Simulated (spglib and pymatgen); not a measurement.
```yaml
crystal:
  lattice:
    - [0.00000, 5.69479, 5.69479]
    - [5.69479, 0.00000, 5.69479]
    - [5.69479, 5.69479, 0.00000]
  atoms:
    - { symbol: K, position: [0.50000, 0.50000, 0.50000] }
    - { symbol: Cs, position: [0.75000, 0.75000, 0.75000] }
    - { symbol: Cs, position: [0.25000, 0.25000, 0.25000] }
    - { symbol: Sb, position: [0.00000, 0.00000, 0.00000] }
    - { symbol: Cl, position: [0.76586, 0.23414, 0.23414] }
    - { symbol: Cl, position: [0.23414, 0.76586, 0.76586] }
    - { symbol: Cl, position: [0.23414, 0.76586, 0.23414] }
    - { symbol: Cl, position: [0.76586, 0.23414, 0.76586] }
    - { symbol: Cl, position: [0.23414, 0.23414, 0.76586] }
    - { symbol: Cl, position: [0.76586, 0.76586, 0.23414] }
```

**Question.** Convert this structure to an XYZ file.

**Answer.** 
```xyz
10
Lattice="0.0000 5.6948 5.6948 5.6948 0.0000 5.6948 5.6948 5.6948 0.0000" Properties=species:S:1:pos:R:3 pbc="T T T"
K      5.6948     5.6948     5.6948
Cs     8.5422     8.5422     8.5422
Cs     2.8474     2.8474     2.8474
Sb     0.0000     0.0000     0.0000
Cl     2.6668     5.6948     5.6948
Cl     8.7228     5.6948     5.6948
Cl     5.6948     2.6668     5.6948
Cl     5.6948     8.7228     5.6948
Cl     5.6948     5.6948     2.6668
Cl     5.6948     5.6948     8.7228
```

Structure: Materials Project mp-1111873, relaxed with DFT. Worked out with spglib and pymatgen to 0.01 Å.
